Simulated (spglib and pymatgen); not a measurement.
Space group Pnma (No. 62); a = 7.0511 Å, b = 4.9213 Å, c = 8.8233 Å, α = 90.00°, β = 90.00°, γ = 90.00°

```
atom  site  symmetry       x       y       z
----  ----  --------  ------  ------  ------
Ho      4c       .m.  0.4880  0.2500  0.1752
Ho      4c       .m.  0.1477  0.7500  0.0831
Au      4c       .m.  0.2423  0.7500  0.4041
```

The cell is strained by -3 % along [010]; perpendicular directions and fractional coordinates are kept.

Task: Which space group has the crystal after this change?

Result: Orthorhombic, point group mmm (order 8, from 8), Pearson symbol oP12. Geometry alone; nothing is said of energy. Sites in one of the equivalent settings:

Space group Pnma (No. 62); a = 7.051 Å, b = 4.774 Å, c = 8.823 Å, α = β = γ = 90.00°

| atom | site | symmetry | x | y | z |
|---|---|---|---|---|---|
| Ho | 4c | .m. | 0.4880 | 0.2500 | 0.1752 |
| Ho | 4c | .m. | 0.1477 | 0.7500 | 0.0831 |
| Au | 4c | .m. | 0.2423 | 0.7500 | 0.4041 |

The structure is the DFT-relaxed one (GGA, GGA+U or r2SCAN) of Materials Project entry mp-30385. Worked out with spglib and pymatgen to 0.01 Å.
